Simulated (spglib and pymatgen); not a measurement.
# La3CI5 structure problem

This cell was written in a non-standard basis with a shifted origin.

```
CELL_PARAMETERS angstrom
     -5.62118    10.13722    -2.25666
      5.99199     7.69972    -0.89558
    -12.56047    -7.20165    -6.48382
ATOMIC_POSITIONS crystal
  C  0.18774 0.59490 0.98470
  C  0.36154 0.39270 0.89450
  I  0.01444 0.45790 0.73150
  I  0.53484 0.52970 0.14770
  I  0.92284 0.45200 0.01300
  I  0.81924 0.50480 0.30300
  I  0.18494 0.48310 0.21250
  I  0.45994 0.49120 0.39380
  I  0.73004 0.48280 0.57620
  I  0.36434 0.50450 0.66670
  I  0.08934 0.49640 0.48540
  I  0.62644 0.53560 0.86620
  La 0.65224 0.06250 0.74690
  La 0.16764 0.89390 0.27320
  La 0.24544 0.90140 0.04680
  La 0.30384 0.08620 0.83240
  La 0.38164 0.09370 0.60600
  La 0.89704 0.92510 0.13230
```

Problem. Determine the space group and list the independent atoms.

Solution. Triclinic, point group -1, Pearson symbol aP18; the primitive cell holds 18 atoms. Sites, in one of the equivalent choices of origin:

Space group P-1 (No. 2); a = 8.089 Å, b = 9.798 Å, c = 9.892 Å, α = 107.36°, β = 97.40°, γ = 105.13°

| atom | site | symmetry | x | y | z |
|---|---|---|---|---|---|
| La | 2i | 1 | 0.3776 | 0.1390 | 0.1849 |
| La | 2i | 1 | 0.9708 | 0.2712 | 0.0780 |
| La | 2i | 1 | 0.1070 | 0.0405 | 0.7734 |
| C | 2i | 1 | 0.0869 | 0.0309 | 0.0418 |
| I | 2i | 1 | 0.8147 | 0.2715 | 0.3605 |
| I | 2i | 1 | 0.0897 | 0.3733 | 0.8168 |
| I | 2i | 1 | 0.2602 | 0.0880 | 0.4683 |
| I | 2i | 1 | 0.3518 | 0.4670 | 0.2784 |
| I | 2i | 1 | 0.4554 | 0.8078 | 0.0920 |

The structure is the DFT-relaxed one (GGA, GGA+U or r2SCAN) of Materials Project entry mp-568591. Worked out with spglib and pymatgen to 0.01 Å.
